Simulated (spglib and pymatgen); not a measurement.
## CsTm(MoO₄)₂ in P2/c

```cif
data_Cs2Mo4O16Tm2
_chemical_formula_sum 'Cs2 Tm2 Mo4 O16'
_space_group_name_H-M_alt 'P2/c'
_space_group_IT_number 13
_space_group_name_Hall '-P 2yc'
_cell_length_a 9.76014
_cell_length_b 5.04484
_cell_length_c 8.13429
_cell_angle_alpha 90.000
_cell_angle_beta 92.014
_cell_angle_gamma 90.000
loop_
_space_group_symop_operation_xyz
  'x, y, z'
  '-x, -y, -z'
  '-x, y, -z+1/2'
  'x, -y, z+1/2'
loop_
_atom_site_label
_atom_site_type_symbol
_atom_site_symmetry_multiplicity
_atom_site_Wyckoff_symbol
_atom_site_fract_x
_atom_site_fract_y
_atom_site_fract_z
_atom_site_occupancy
Cs1 Cs 2 f 0.50000 0.46636 0.25000 1
Tm1 Tm 2 e 0.00000 0.50118 0.25000 1
Mo1 Mo 4 g 0.19019 0.02338 0.00860 1
O1 O 4 g 0.35638 0.10789 0.51700 1
O2 O 4 g 0.17903 0.24255 0.18350 1
O3 O 4 g 0.06500 0.74428 0.00279 1
O4 O 4 g 0.17960 0.24223 0.83224 1
```

Question: How many optical modes are there at Γ, of which symmetry, and which show in IR and Raman spectra?

Answer: Point group 2/m, 24 atoms in the primitive cell, 72 modes. Γ = 17Ag + 19Bg + 17Au + 19Bu. Acoustic: Au + 2Bu. IR active: 16Au + 17Bu. Raman active: 17Ag + 19Bg. Silent: none. (Labels as in phonopy's character tables, standard setting.)

Coordinates from mp-1213346 of the Materials Project (computed, not measured). (spglib and pymatgen; tolerance 0.01 Å.)
